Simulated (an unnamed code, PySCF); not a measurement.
Process, species as SMILES: COB(F)F [difluoro(methoxy)borane] + H+ -> C[OH+]B(F)F
Geometries: B3LYP-D3(BJ)/def2-TZVP minima from the unnamed code, one conformer each, not searched for the lowest. Frequencies are from the unnamed code.
Geometry of the first species:
```
O
B 1 1.3394
F 2 1.3257 1 119.33
F 2 1.3340 3 117.66 1 -179.99
C 1 1.4285 2 123.18 3 179.98
H 5 1.0893 1 108.31 2 121.60
H 5 1.0894 6 109.19 1 -117.82
H 5 1.0898 6 109.67 7 -120.18
```

Wanted: proton affinity (enthalpy at 298 K, with B3LYP-D3(BJ) rigid-rotor harmonic-oscillator terms), positive where the reaction releases energy, in kJ/mol. Cores are frozen in the correlated levels unless marked. Spin-orbit coupling is left out. No relativistic terms. CBS(X,Y): correlation extrapolated as X^-3; Hartree-Fock from the larger set. The bracket is a focal-point correction in the basis named.

RI-MP2/CBS(cc-pVTZ,cc-pVQZ)+[CCSD(T)-MP2]/cc-pVTZ (unnamed code) gives 705.8 kJ/mol.

Another calculation gave 705.9 kJ/mol. Which level was it?
A) HF/def2-TZVPD (PySCF)
B) SVWN5/def2-TZVPD (unnamed code)
C) CAM-B3LYP/def2-TZVPD (unnamed code)
D) B97M-V/def2-TZVPD (unnamed code)

D, B97M-V/def2-TZVPD (unnamed code). The others give 694.6 (CAM-B3LYP), 670.7 (SVWN5), 722.0 (HF) kJ/mol.
